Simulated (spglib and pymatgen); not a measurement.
The cell below is in an arbitrary setting: basis, origin, orientation and order of atoms are not standard.

```
CELL_PARAMETERS angstrom
     -0.26130    -3.77460    13.78322
      7.85194     0.33057     2.59461
      1.59218     1.77093     7.92609
ATOMIC_POSITIONS crystal
  C  0.86499 0.55233 0.33454
  C  0.36499 0.05233 0.83454
  Fe 0.08247 0.26981 0.83362
  Fe 0.29903 0.48637 0.18394
  Fe 0.36499 0.55233 0.33454
  Fe 0.57687 0.11714 0.34597
  Fe 0.43095 0.61829 0.48514
  Fe 0.92980 0.76421 0.99304
  Fe 0.07687 0.48752 0.97559
  Fe 0.64751 0.83485 0.83546
  Fe 0.30018 0.26421 0.75228
  Fe 0.80018 0.34045 0.67604
  Fe 0.58247 0.98637 0.11706
  Fe 0.14751 0.11829 0.55202
  Fe 0.93095 0.33485 0.76858
  Fe 0.79903 0.76981 0.90050
  Fe 0.15311 0.98752 0.32311
  Fe 0.65311 0.61714 0.69349
  Fe 0.86499 0.05233 0.83454
  Fe 0.42980 0.84045 0.91680
  Ga 0.30420 0.85780 0.39533
  Ga 0.42578 0.24686 0.27375
  Ga 0.92578 0.11312 0.40749
  Ga 0.80420 0.99154 0.26159
  Ga 0.05952 0.61312 0.64001
  Ga 0.55952 0.74686 0.50627
  Ga 0.67046 0.49154 0.02907
  Ga 0.17046 0.35780 0.16281
  La 0.61499 0.30233 0.58454
  La 0.11499 0.80233 0.08454
```

Determine the space group and list the independent atoms.

Tetragonal, point group 4/mmm, Pearson symbol tI60; the primitive cell holds 30 atoms. Sites, in one of the equivalent choices of origin:

Space group I4/mcm (No. 140); a = b = 8.3477 Å, c = 11.6021 Å, α = β = γ = 90.00°

```
atom  site  symmetry       x       y       z
----  ----  --------  ------  ------  ------
La      4a       422  0.0000  0.0000  0.2500
Ga     16l       ..m  0.1831  0.3169  0.1223
Fe     16k       m..  0.2119  0.0648  0.0000
Fe     16l       ..m  0.3917  0.1083  0.1742
Fe      4d      m.mm  0.0000  0.5000  0.0000
C       4c     4/m..  0.0000  0.0000  0.0000
```

The structure is the DFT-relaxed one (GGA, GGA+U or r2SCAN) of Materials Project entry mp-1211902. (spglib and pymatgen; tolerance 0.01 Å.)
